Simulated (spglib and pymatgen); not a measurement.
## BaSrBi$_{3}$: one structure

An unreduced description of a crystal follows.

```
BaSrBi3
1.0
   15.74092     7.01214     6.84804
    0.00000    -7.01214     6.84804
   15.74092     7.01214     0.00000
Ba Bi Sr
4 12 4
Direct
  0.25728   0.68741   0.40375
  0.75728   0.68741   0.40375
  0.35474   0.18741   0.30629
  0.85474   0.18741   0.30629
  0.72213   0.33728   0.03664
  0.32639   0.23302   0.93238
  0.61997   0.62345   0.72710
  0.78563   0.64180   0.77766
  0.49205   0.25137   0.98294
  0.69441   0.73302   0.06436
  0.61997   0.12345   0.22710
  0.02187   0.03754   0.54142
  0.09015   0.83728   0.16862
  0.38989   0.53754   0.67340
  0.41761   0.14180   0.64568
  0.49205   0.75137   0.48294
  0.05672   0.68670   0.35360
  0.05530   0.68812   0.85644
  0.05530   0.18812   0.35644
  0.05672   0.18670   0.85360
```

Q: What is the symmetry of this crystal? Give space group, standard cell and sites.

A: Orthorhombic, point group mmm, Pearson symbol oP20; the primitive cell holds 20 atoms. Sites, in one of the equivalent choices of origin:

Space group Pnna (No. 52); a = 15.741 Å, b = 7.012 Å, c = 6.848 Å, α = 90.00°, β = 90.00°, γ = 90.00°

```json
[
 {"atom": "Ba", "site": "4c", "symmetry": "..2", "x": "0.2500", "y": "0.0000", "z": "0.0487"},
 {"atom": "Sr", "site": "4d", "symmetry": "2..", "x": "0.9993", "y": "0.2500", "z": "0.2500"},
 {"atom": "Bi", "site": "4d", "symmetry": "2..", "x": "0.4360", "y": "0.2500", "z": "0.2500"},
 {"atom": "Bi", "site": "8e", "symmetry": "1", "x": "0.1523", "y": "0.0521", "z": "0.5660"}
]
```

Coordinates from mp-1214332 of the Materials Project (computed, not measured). By spglib and pymatgen, symprec 0.01 Å.
